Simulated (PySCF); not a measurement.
Gas-phase reaction: 3 C₂H₄ = 2 C₂H₂ (acetylene) + 2 CH₄

Method: PySCF energies plus ideal-gas RRHO corrections (1 bar). The comparison is the NASA 1993 polynomial table, which mixes measured and estimated data. † marks an energy on the PBE0/def2-TZVP geometry and frequencies; other levels use their own. 6-31G* has spherical d functions here. All species are closed-shell singlets.

M06-2X/def2-TZVP† gives ΔH°(298 K) = 154.0 kJ.

Problem. What does HF/6-31G* give, and where does the table lie?

Solution. HF/6-31G*: 164.8 kJ. Table: 149.7 kJ.
